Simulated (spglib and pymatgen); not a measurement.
```cif
data_Cd6Mg2
_chemical_formula_sum 'Mg2 Cd6'
_space_group_name_H-M_alt 'P63/mmc'
_space_group_IT_number 194
_space_group_name_Hall '-P 6c 2c'
_cell_length_a 6.33171
_cell_length_b 6.33171
_cell_length_c 4.85447
_cell_angle_alpha 90.000
_cell_angle_beta 90.000
_cell_angle_gamma 120.000
loop_
_atom_site_label
_atom_site_type_symbol
_atom_site_symmetry_multiplicity
_atom_site_Wyckoff_symbol
_atom_site_fract_x
_atom_site_fract_y
_atom_site_fract_z
_atom_site_occupancy
Mg1 Mg 2 c 0.33333 0.66667 0.25000 1
Cd1 Cd 6 h 0.33402 0.16701 0.25000 1
```

Task: What layers does a cut along (100) meet, and what is the surface unit cell?

Result: Surface mesh 4.854 Å × 6.332 Å, angle 90.0°, area 30.74 Å². The stacking repeats (up to a lateral shift) every 5.483 Å. Layers (atoms within 0.1 Å grouped), per mesh:

```json
[
 {"layer": "1", "height (Å)": "0.00", "atoms": "Cd2", "gap to next (Å)": "0.91"},
 {"layer": "2", "height (Å)": "0.91", "atoms": "Mg Cd", "gap to next (Å)": "1.82"},
 {"layer": "3", "height (Å)": "2.74", "atoms": "Cd Mg", "gap to next (Å)": "0.91"},
 {"layer": "4", "height (Å)": "3.65", "atoms": "Cd2", "gap to next (Å)": "1.83"}
]
```

Structure: Materials Project mp-30491, relaxed with DFT. Analysis: spglib and pymatgen, 0.01 Å.
